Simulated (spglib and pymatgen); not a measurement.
**Ho$_{5}$Co$_{19}$P$_{12}$: one structure**

An unreduced description of a crystal follows.

```yaml
crystal:
  lattice:
    - [1.87402, 2.23548, 2.21110]
    - [10.18756, -4.48671, -4.09827]
    - [5.27335, 4.90323, -9.42671]
  atoms:
    - { symbol: Co, position: [0.30926, 0.02083, 0.09626] }
    - { symbol: Co, position: [0.30926, 0.99813, 0.67416] }
    - { symbol: Co, position: [0.30926, 0.44293, 0.65146] }
    - { symbol: Co, position: [0.80926, 0.30433, 0.34896] }
    - { symbol: Co, position: [0.80926, 0.53573, 0.47396] }
    - { symbol: Co, position: [0.30926, 0.26693, 0.02766] }
    - { symbol: Co, position: [0.30926, 0.82063, 0.92026] }
    - { symbol: Co, position: [0.80926, 0.82063, 0.75886] }
    - { symbol: Co, position: [0.80926, 0.69563, 0.11526] }
    - { symbol: Co, position: [0.80926, 0.17933, 0.59896] }
    - { symbol: Co, position: [0.80926, 0.10553, 0.18906] }
    - { symbol: Co, position: [0.80926, 0.94563, 0.99026] }
    - { symbol: Co, position: [0.30926, 0.64313, 0.85166] }
    - { symbol: Co, position: [0.30926, 0.37433, 0.47396] }
    - { symbol: Co, position: [0.80926, 0.46193, 0.95766] }
    - { symbol: Co, position: [0.80926, 0.33693, 0.83266] }
    - { symbol: Co, position: [0.30926, 0.82063, 0.47396] }
    - { symbol: Co, position: [0.30926, 0.19833, 0.27376] }
    - { symbol: Co, position: [0.30926, 0.62043, 0.29646] }
    - { symbol: Ho, position: [0.80926, 0.63293, 0.66166] }
    - { symbol: Ho, position: [0.30926, 0.15397, 0.80730] }
    - { symbol: Ho, position: [0.80926, 0.82063, 0.28626] }
    - { symbol: Ho, position: [0.30926, 0.48730, 0.14063] }
    - { symbol: Ho, position: [0.80926, 0.00833, 0.47396] }
    - { symbol: P, position: [0.30926, 0.64083, 0.47396] }
    - { symbol: P, position: [0.80926, 0.65383, 0.95376] }
    - { symbol: P, position: [0.30926, 0.82063, 0.65376] }
    - { symbol: P, position: [0.80926, 0.98743, 0.78696] }
    - { symbol: P, position: [0.30926, 0.82063, 0.10586] }
    - { symbol: P, position: [0.30926, 0.18873, 0.47396] }
    - { symbol: P, position: [0.80926, 0.30043, 0.16096] }
    - { symbol: P, position: [0.30926, 0.45253, 0.84206] }
    - { symbol: P, position: [0.80926, 0.13363, 0.99416] }
    - { symbol: P, position: [0.80926, 0.50763, 0.30716] }
    - { symbol: P, position: [0.80926, 0.34083, 0.64076] }
    - { symbol: P, position: [0.30926, 0.00043, 0.29416] }
```

**Question.** Reduce this cell to its standard setting and name the space group.

**Answer.** Hexagonal, point group -6m2, Pearson symbol hP36; the primitive cell holds 36 atoms. Sites, in one of the equivalent choices of origin:

Space group P-62m (No. 189); a = b = 11.862 Å, c = 3.660 Å, α = β = 90.00°, γ = 120.00°

```csv
atom,site,symmetry,x,y,z
Ho,2d,-6..,0.3333,0.6667,0.5000
Ho,3f,m2m,0.0000,0.1877,0.0000
Co,6j,m..,0.1250,0.4837,0.0000
Co,3g,m2m,0.4463,0.4463,0.5000
Co,6k,m..,0.2002,0.3777,0.5000
Co,3f,m2m,0.2849,0.2849,0.0000
Co,1b,-62m,0.0000,0.0000,0.5000
P,6j,m..,0.3130,0.4798,0.0000
P,3g,m2m,0.1798,0.1798,0.5000
P,3g,m2m,0.6319,0.6319,0.5000
```

Coordinates from mp-1224618 of the Materials Project (computed, not measured). By spglib and pymatgen, symprec 0.01 Å.
